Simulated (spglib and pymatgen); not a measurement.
YNiSn in Pnma

```cif
data_Ni4Sn4Y4
_chemical_formula_sum 'Y4 Ni4 Sn4'
_space_group_name_H-M_alt 'Pnma'
_space_group_IT_number 62
_space_group_name_Hall '-P 2ac 2n'
_cell_length_a 7.14232
_cell_length_b 4.45478
_cell_length_c 7.63867
_cell_angle_alpha 90.000
_cell_angle_beta 90.000
_cell_angle_gamma 90.000
loop_
_atom_site_label
_atom_site_type_symbol
_atom_site_symmetry_multiplicity
_atom_site_Wyckoff_symbol
_atom_site_fract_x
_atom_site_fract_y
_atom_site_fract_z
_atom_site_occupancy
Y1 Y 4 c 0.48677 0.25000 0.20285 1
Ni1 Ni 4 c 0.19716 0.25000 0.91688 1
Sn1 Sn 4 c 0.19041 0.75000 0.08779 1
```

Decompose the zone-centre vibrations into irreducible representations and say which are IR or Raman active.

Point group mmm, 12 atoms in the primitive cell, 36 modes. Γ = 6Ag + 3B1g + 6B2g + 3B3g + 3Au + 6B1u + 3B2u + 6B3u. Acoustic: B1u + B2u + B3u. IR active: 5B1u + 2B2u + 5B3u. Raman active: 6Ag + 3B1g + 6B2g + 3B3g. Silent: 3Au. (Labels as in phonopy's character tables, standard setting.)

Structure: Materials Project mp-22617, relaxed with DFT. Analysis: spglib and pymatgen, 0.01 Å.
